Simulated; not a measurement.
OS, SMILES `O=S` (lower triplet) (charge 0, multiplicity 3). The linear singlet lies higher and needs more than one determinant, so no gap is given.

Cartesian coordinates (Å):
```xyz
2

O      0.7450     0.0000     0.0000
S     -0.7450     0.0000     0.0000
```
Charge 0, spin multiplicity 3.

Problem. Give the natural occupations of the active orbitals, the CASSCF energy and the corrected energy for the program with frozen-core fic-MRCISD+Q@CASSCF(8e,6o)/cc-pVTZ // B3LYP-D3(BJ)/def2-TZVP.

Solution. 
natural occupations: 1.97, 1.97, 1.97, 1.03, 1.03, 0.04
CASSCF energy: -472.4467 Ha
corrected energy: -472.8037 Ha
weight of the reference: 0.911
